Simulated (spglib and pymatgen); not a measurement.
Zr(InBr3)2: one structure

```cif
data_Br12In4Zr2
_chemical_formula_sum 'Zr2 In4 Br12'
_space_group_name_H-M_alt 'P4/mnc'
_space_group_IT_number 128
_space_group_name_Hall '-P 4 2n'
_cell_length_a 7.32152
_cell_length_b 7.32152
_cell_length_c 11.03006
_cell_angle_alpha 90.000
_cell_angle_beta 90.000
_cell_angle_gamma 90.000
loop_
_atom_site_label
_atom_site_type_symbol
_atom_site_symmetry_multiplicity
_atom_site_Wyckoff_symbol
_atom_site_fract_x
_atom_site_fract_y
_atom_site_fract_z
_atom_site_occupancy
Zr1 Zr 2 b 0.00000 0.00000 0.50000 1
In1 In 4 d 0.00000 0.50000 0.25000 1
Br1 Br 8 h 0.19427 0.31175 0.00000 1
Br2 Br 4 e 0.00000 0.00000 0.26067 1
```

Q: List the strongest reflections for Fe Kα radiation (λ = 1.93735 Å).

A: Simulated powder pattern, Fe Kα, λ = 1.93735 Å (kinematic, ideal powder, no thermal factors, no anomalous dispersion; the 30 strongest lines at most, above 1 %, up to 2θ = 90°):

```json
[
 {"2θ (°)": "18.27", "d (Å)": "6.100", "I/Imax (%)": "23", "hkl": "(101)"},
 {"2θ (°)": "29.74", "d (Å)": "3.775", "I/Imax (%)": "8.3", "hkl": "(112)"},
 {"2θ (°)": "30.69", "d (Å)": "3.661", "I/Imax (%)": "17", "hkl": "(200)"},
 {"2θ (°)": "34.42", "d (Å)": "3.274", "I/Imax (%)": "17", "hkl": "(210)"},
 {"2θ (°)": "35.95", "d (Å)": "3.139", "I/Imax (%)": "6.7", "hkl": "(211)"},
 {"2θ (°)": "37.04", "d (Å)": "3.050", "I/Imax (%)": "100", "hkl": "(202)"},
 {"2θ (°)": "40.25", "d (Å)": "2.815", "I/Imax (%)": "23", "hkl": "(212)"},
 {"2θ (°)": "41.13", "d (Å)": "2.758", "I/Imax (%)": "41", "hkl": "(004)"},
 {"2θ (°)": "43.95", "d (Å)": "2.589", "I/Imax (%)": "47", "hkl": "(220)"},
 {"2θ (°)": "48.84", "d (Å)": "2.343", "I/Imax (%)": "2.4", "hkl": "(222)"},
 {"2θ (°)": "52.18", "d (Å)": "2.203", "I/Imax (%)": "7.5", "hkl": "(204)"},
 {"2θ (°)": "53.97", "d (Å)": "2.135", "I/Imax (%)": "17", "hkl": "(312)"},
 {"2θ (°)": "54.59", "d (Å)": "2.112", "I/Imax (%)": "2.6", "hkl": "(105)"},
 {"2θ (°)": "54.68", "d (Å)": "2.109", "I/Imax (%)": "9.4", "hkl": "(214)"},
 {"2θ (°)": "58.03", "d (Å)": "1.997", "I/Imax (%)": "2.6", "hkl": "(321)"},
 {"2θ (°)": "61.76", "d (Å)": "1.887", "I/Imax (%)": "34", "hkl": "(224)"},
 {"2θ (°)": "63.91", "d (Å)": "1.830", "I/Imax (%)": "9.6", "hkl": "(400)"},
 {"2θ (°)": "63.94", "d (Å)": "1.830", "I/Imax (%)": "2.7", "hkl": "(215)"},
 {"2θ (°)": "66.12", "d (Å)": "1.776", "I/Imax (%)": "5.8", "hkl": "(410)"},
 {"2θ (°)": "67.78", "d (Å)": "1.737", "I/Imax (%)": "4.4", "hkl": "(402)"},
 {"2θ (°)": "69.93", "d (Å)": "1.690", "I/Imax (%)": "10.0", "hkl": "(412)"},
 {"2θ (°)": "72.26", "d (Å)": "1.643", "I/Imax (%)": "14", "hkl": "(206)"},
 {"2θ (°)": "72.55", "d (Å)": "1.637", "I/Imax (%)": "11", "hkl": "(420)"},
 {"2θ (°)": "74.36", "d (Å)": "1.603", "I/Imax (%)": "3.9", "hkl": "(216)"},
 {"2θ (°)": "76.22", "d (Å)": "1.569", "I/Imax (%)": "9.1", "hkl": "(422)"},
 {"2θ (°)": "78.87", "d (Å)": "1.525", "I/Imax (%)": "11", "hkl": "(404)"},
 {"2θ (°)": "80.91", "d (Å)": "1.493", "I/Imax (%)": "6.9", "hkl": "(414)"},
 {"2θ (°)": "84.57", "d (Å)": "1.440", "I/Imax (%)": "5.3", "hkl": "(316)"},
 {"2θ (°)": "86.96", "d (Å)": "1.408", "I/Imax (%)": "14", "hkl": "(424)"},
 {"2θ (°)": "89.27", "d (Å)": "1.379", "I/Imax (%)": "4.9", "hkl": "(008)"}
]
```

Structure: Materials Project mp-610738, relaxed with DFT. Analysis: spglib and pymatgen, 0.01 Å.
